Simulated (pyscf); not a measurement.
**Multi-bond step: H₃Si–SiH₂–SiH₃ + H₂ → H₃Si–SiH₃ + SiH₄**

Gas phase, singlet surface, charge 0. Bonds broken: Si1–Si2, Si3–H9, H12–H13. Bonds formed: Si1–H9, Si2–H13, Si3–H12. Optimised with ωB97X-D3(BJ)/def2-SVP in PySCF.

Transition state (Å):

```xyz
13

Si    -0.7111    -0.5001    -0.3475
Si     1.3150     1.0306    -0.2841
Si    -1.7628     0.1265     1.6042
H     -1.4648    -0.2001    -1.5954
H     -0.2205    -1.9052    -0.3725
H      1.3313     2.4025    -0.8766
H      2.6230     0.6874     0.3524
H      1.3555     0.1584    -1.5404
H     -2.2587    -1.0258     0.4912
H     -1.7598    -0.8118     2.7586
H     -3.0144     0.9264     1.5208
H     -0.4059     1.2174     1.7629
H      0.4482     1.4154     1.1702
```

One imaginary mode, 1078i cm⁻¹; descent along it reached the two sides named.

```csv
bond,change,reactant side (Å),saddle,product side
Si1–Si2,breaks,2.335,2.540,3.9
Si3–H9,breaks,1.493,1.677,3.2
H12–H13,breaks,0.760,1.058,2.8
Si1–H9,forms,3.2,1.837,1.492
Si2–H13,forms,3.3,1.736,1.491
Si3–H12,forms,3.3,1.748,1.492
```

Electronic energies relative to the separated reactants (eV):

```tsv
level	barrier	reaction energy	reverse barrier
ωB97X-D3(BJ)/def2-TZVP	3.24	-0.01	3.24
PBE/def2-TZVP	2.51	-0.06	2.57
r²SCAN/def2-TZVP	2.72	-0.08	2.80
B3LYP-D3(BJ)/def2-TZVP	2.99	-0.14	3.12
PBE0-D3(BJ)/def2-TZVP	2.77	-0.05	2.82
M06-2X/def2-TZVP	3.12	-0.14	3.25
ωB97M-D3(BJ)/def2-TZVP	3.05	-0.21	3.26
HF/def2-TZVP	4.46	-0.49	4.95
```

With ωB97M-D3(BJ)/def2-TZVP energies and thermal terms (ideal gas, 1 atm, RRHO with modes under 100 cm⁻¹ raised to 100, one conformer, R ln 2 for chiral ones without a mode under 150 cm⁻¹), in eV:

```csv
T (K),ΔH‡,ΔG‡,ΔH,ΔG
298,2.97,3.35,-0.15,-0.16
600,2.94,3.75,-0.22,-0.15
900,2.95,4.16,-0.26,-0.10
1200,2.97,4.56,-0.29,-0.04
```

This saddle turned up in a search for another step; its sides and bond changes are read from the two ends of the descent. One saddle was located; it need not be the lowest between these sides.
